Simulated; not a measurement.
Input and output of a self-consistent single point for a sheet of MgS (4 atoms in the cell) (unnamed code).

Computed with PBEsol, default PAW files made with PBE (plane waves; the unnamed code).

```
CELL_PARAMETERS angstrom
      4.10678     0.00000     0.00000
      0.00000     4.10678     0.00000
      0.00000     0.00000    16.45082
ATOMIC_POSITIONS crystal
  Mg 0.50382 0.00202 0.57330
  Mg 0.00110 0.49429 0.42726
  S  0.00006 0.00135 0.49845
  S  0.49501 0.50234 0.50099
```

Reference input (self-consistent single point, DFT, PBEsol, plane waves, default PAW files made with PBE): basis.ecutwfc = 420 eV; kpoints.mp_grid.grid = 6 6 1; hamiltonian.xc = pbesol; hamiltonian.pseudopotentials = {kind: paw} (the program's default PAW files); scf.occupations.method = fermi_dirac; scf.occupations.width = 0.05 eV. This run's input differs from it in these lines:

Input for the unnamed code:
```diff
@@ -14,3 +14,3 @@
 kpoints:
-  mp_grid: { grid: [6, 6, 1] }
+  mp_grid: { grid: [16, 16, 1] }
 hamiltonian:
```

The program printed (abridged):

```
SCF iter   1: F=—  HF=-5594.540041 eV  |F-HF|=—  |Δ(HF+E_count)|=         —  Δρ=5.36e-3  dr2=4.21e-1  ethr=1.77e-3  ⟨swp⟩=7.2  Hψ=14119  notcnv=0
all-band conjugate gradients solve this SCF's bands
preconditioner: auto → LDOS
SCF iter   2: F=—  HF=-5594.473529 eV  |F-HF|=—  |Δ(HF+E_count)|=   6.65e-2  Δρ=1.58e-3  dr2=7.56e-3  ethr=1.32e-3  ⟨swp⟩=2.0  Hψ=4114  notcnv=0
   [... lines left out ...]
SCF iter   5: F=—  HF=-5594.476532 eV  |F-HF|=—  |Δ(HF+E_count)|=   2.46e-5  Δρ=6.55e-5  dr2=2.24e-5  ethr=3.66e-7  ⟨swp⟩=2.0  Hψ=4462  notcnv=0
SCF iter   6: F=—  HF=-5594.476598 eV  |F-HF|=—  |Δ(HF+E_count)|=   6.62e-5  Δρ=2.42e-5  dr2=3.67e-6  ethr=7.01e-8  ⟨swp⟩=2.1  Hψ=3730  notcnv=0
SCF iter   7: F=—  HF=-5594.476597 eV  |F-HF|=—  |Δ(HF+E_count)|=   6.82e-7  Δρ=5.52e-6  dr2=1.64e-7  ethr=1.15e-8  ⟨swp⟩=2.5  Hψ=4382  notcnv=0
SCF iter   8: F=-5594.476597 eV  HF=-5594.476597 eV  |F-HF|=6.17e-9  |Δ(HF+E_count)|=   3.39e-7  Δρ=1.84e-6  dr2=1.62e-8  ethr=3.13e-10  ⟨swp⟩=7.7  Hψ=11813  notcnv=0
SCF 1 converged in 8 iterations: F = -5594.476597 eV  dr2 = 1.62e-8
Free energy (F): -5594.476597 eV
Internal energy: -5594.458886 eV  (E = F + TS)
E sigma→0 (E₀):  -5594.467742 eV
Entropy (-TS):   -0.017711 eV (-4.428 meV/atom)
Fermi energy:    -0.062504 eV
--- Forces (eV/Å), atoms counted from 1 ---
  atom   1  Mg    -0.08772497     0.01555904     0.06461841
  atom   2  Mg    -0.19677080     0.23436084    -0.15029669
  atom   3  S      0.03747545    -0.24742509     0.08358789
  atom   4  S      0.24704448    -0.00251855     0.00208323
--- Stress (GPa, compression-positive) ---
        5.671868       0.005747       0.076655
        0.005747       6.162388      -0.147495
        0.076655      -0.147495       0.146115
  P = ⅓ Tr σ = 3.9935 GPa (39.935 kbar)
  The stress holds the Pulay correction. Without it, at fixed plane waves, as pw.x and ABINIT print it: P = 3.9914 GPa
```

The run converged in 8 iterations. Against the reference run the free energy drops by 7.0 meV/atom and the largest force goes from 0.328 to 0.341 eV/Å.

The starting cell was generated: these elements placed on a structure prototype, without a prior relaxation; it need not be a known phase or ordering of this composition. Its atoms were displaced at random.

Cost on one core of a shared machine: roughly 50 s.
